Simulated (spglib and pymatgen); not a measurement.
Space group Pnma (No. 62); a = 10.700 Å, b = 7.233 Å, c = 6.537 Å, α = β = γ = 90.00°

```json
[
 {"atom": "K", "site": "8d", "symmetry": "1", "x": "0.1706", "y": "0.0038", "z": "0.5369"},
 {"atom": "Dy", "site": "4c", "symmetry": ".m.", "x": "0.0028", "y": "0.2500", "z": "0.0654"},
 {"atom": "F", "site": "4c", "symmetry": ".m.", "x": "0.3054", "y": "0.2500", "z": "0.3384"},
 {"atom": "F", "site": "4c", "symmetry": ".m.", "x": "0.1681", "y": "0.2500", "z": "0.8690"},
 {"atom": "F", "site": "4c", "symmetry": ".m.", "x": "0.0115", "y": "0.2500", "z": "0.3988"},
 {"atom": "F", "site": "8d", "symmetry": "1", "x": "0.0762", "y": "0.5348", "z": "0.1491"}
]
```

Q: Generate every atomic position in the conventional cell.

A: 32 atoms, in fractional coordinates:

```json
[
 {"atom": "K", "x": "0.1706", "y": "0.0038", "z": "0.5369"},
 {"atom": "K", "x": "0.1706", "y": "0.4962", "z": "0.5369"},
 {"atom": "K", "x": "0.3294", "y": "0.5038", "z": "0.0369"},
 {"atom": "K", "x": "0.3294", "y": "0.9962", "z": "0.0369"},
 {"atom": "K", "x": "0.6706", "y": "0.0038", "z": "0.9631"},
 {"atom": "K", "x": "0.6706", "y": "0.4962", "z": "0.9631"},
 {"atom": "K", "x": "0.8294", "y": "0.5038", "z": "0.4631"},
 {"atom": "K", "x": "0.8294", "y": "0.9962", "z": "0.4631"},
 {"atom": "Dy", "x": "0.0028", "y": "0.2500", "z": "0.0654"},
 {"atom": "Dy", "x": "0.4972", "y": "0.7500", "z": "0.5654"},
 {"atom": "Dy", "x": "0.5028", "y": "0.2500", "z": "0.4346"},
 {"atom": "Dy", "x": "0.9972", "y": "0.7500", "z": "0.9346"},
 {"atom": "F", "x": "0.1946", "y": "0.7500", "z": "0.8384"},
 {"atom": "F", "x": "0.3054", "y": "0.2500", "z": "0.3384"},
 {"atom": "F", "x": "0.6946", "y": "0.7500", "z": "0.6616"},
 {"atom": "F", "x": "0.8054", "y": "0.2500", "z": "0.1616"},
 {"atom": "F", "x": "0.1681", "y": "0.2500", "z": "0.8690"},
 {"atom": "F", "x": "0.3319", "y": "0.7500", "z": "0.3690"},
 {"atom": "F", "x": "0.6681", "y": "0.2500", "z": "0.6310"},
 {"atom": "F", "x": "0.8319", "y": "0.7500", "z": "0.1310"},
 {"atom": "F", "x": "0.0115", "y": "0.2500", "z": "0.3988"},
 {"atom": "F", "x": "0.4885", "y": "0.7500", "z": "0.8988"},
 {"atom": "F", "x": "0.5115", "y": "0.2500", "z": "0.1012"},
 {"atom": "F", "x": "0.9885", "y": "0.7500", "z": "0.6012"},
 {"atom": "F", "x": "0.0762", "y": "0.5348", "z": "0.1491"},
 {"atom": "F", "x": "0.0762", "y": "0.9652", "z": "0.1491"},
 {"atom": "F", "x": "0.4238", "y": "0.0348", "z": "0.6491"},
 {"atom": "F", "x": "0.4238", "y": "0.4652", "z": "0.6491"},
 {"atom": "F", "x": "0.5762", "y": "0.5348", "z": "0.3509"},
 {"atom": "F", "x": "0.5762", "y": "0.9652", "z": "0.3509"},
 {"atom": "F", "x": "0.9238", "y": "0.0348", "z": "0.8509"},
 {"atom": "F", "x": "0.9238", "y": "0.4652", "z": "0.8509"}
]
```

The structure is the DFT-relaxed one (GGA, GGA+U or r2SCAN) of Materials Project entry mp-1212010. Worked out with spglib and pymatgen to 0.01 Å.
